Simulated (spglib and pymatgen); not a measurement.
Simulated powder pattern, Cu Kα, λ = 1.54184 Å (kinematic, ideal powder, no thermal factors, no anomalous dispersion; the 14 strongest lines at most, above 1 %, up to 2θ = 90°):

```json
[
 {"2θ (°)": "24.88", "I/Imax (%)": "86"},
 {"2θ (°)": "25.89", "I/Imax (%)": "40"},
 {"2θ (°)": "27.28", "I/Imax (%)": "33"},
 {"2θ (°)": "28.70", "I/Imax (%)": "85"},
 {"2θ (°)": "29.15", "I/Imax (%)": "77"},
 {"2θ (°)": "32.00", "I/Imax (%)": "95"},
 {"2θ (°)": "33.06", "I/Imax (%)": "78"},
 {"2θ (°)": "34.05", "I/Imax (%)": "100"},
 {"2θ (°)": "34.11", "I/Imax (%)": "26"},
 {"2θ (°)": "39.18", "I/Imax (%)": "98"},
 {"2θ (°)": "40.73", "I/Imax (%)": "62"},
 {"2θ (°)": "42.46", "I/Imax (%)": "38"},
 {"2θ (°)": "52.18", "I/Imax (%)": "42"},
 {"2θ (°)": "53.70", "I/Imax (%)": "36"}
]
```

Q: To which candidate does the pattern belong?
A) Sr(CdAs)2, P-3m1 (No. 164), a = b = 4.4830 Å, c = 7.4563 Å, α = β = 90.00°, γ = 120.00°
B) Ba2Cd2As3, C2/m (No. 12), a = 17.3842 Å, b = 4.5982 Å, c = 12.8669 Å, α = γ = 90.00°, β = 126.65°
C) Ba(CdAs)2, P-3m1 (No. 164), a = b = 4.5605 Å, c = 7.7563 Å, α = β = 90.00°, γ = 120.00°
D) Ba(CdP)2, P-3m1 (No. 164), a = b = 4.4372 Å, c = 7.6148 Å, α = β = 90.00°, γ = 120.00°

A: B, Ba2Cd2As3, C2/m (No. 12), a = 17.3842 Å, b = 4.5982 Å, c = 12.8669 Å, α = γ = 90.00°, β = 126.65°

Other candidates: Ba(CdP)2, DFT-relaxed, Materials Project mp-8279; Sr(CdAs)2, DFT-relaxed, Materials Project mp-7771; Ba(CdAs)2, DFT-relaxed, Materials Project mp-8281.

Coordinates from mp-1104453 of the Materials Project (computed, not measured). By spglib and pymatgen, symprec 0.01 Å.
